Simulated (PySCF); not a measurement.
Gas-phase reaction: H2O + C3H4 (allene) + 5 O → 3 HCOOH

Energies from PySCF, thermal terms from the rigid-rotor harmonic-oscillator model, ideal gas at 1 bar. The comparison is the NASA 1993 polynomial table, which mixes measured and estimated data. † marks an energy on the PBE0/def2-TZVP geometry and frequencies. MP2 and CCSD(T) freeze the core. Open shells (unrestricted): O (multiplicity 3, electronic degeneracy 9); the rest are closed-shell singlets. Spin-orbit splitting is ignored; it lowers the true energy and changes the entropy of O. B3LYP is the form with VWN-RPA correlation. MP2 isn't extrapolated to the basis-set limit; its ΔH°(298 K) is -2346.2 kJ in def2-SVP and -2416.3 kJ in def2-TZVPP. CCSD(T) isn't extrapolated to the basis-set limit; its ΔH°(298 K) is -2185.4 kJ in def2-SVP and -2237.5 kJ in def2-TZVPP. The harmonic model lacks anharmonicity and excited electronic states, which grow with temperature; levels with a mode under 35 cm⁻¹ are left out. Internal rotation in HCOOH is treated as a harmonic vibration of one conformer, which makes the entropy rough.

log10 K (1 bar standard state):

```tsv
T (K)	table	B3LYP/def2-TZVP†	CCSD(T)/def2-SVP†	CCSD(T)/def2-TZVPP†	MP2/def2-SVP†
600	176.7	173.7	163.8	168.4	177.8
1200	74.6	72.8	67.9	70.1	74.9
1400	60.0	58.3	54.1	56.1	60.1
1600	49.1	47.5	43.8	45.5	49.1
1800	40.6	39.1	35.8	37.3	40.4
```
Ten kJ in ΔG° is worth 0.87 decades in K at 600 K and 0.29 at 1800 K.
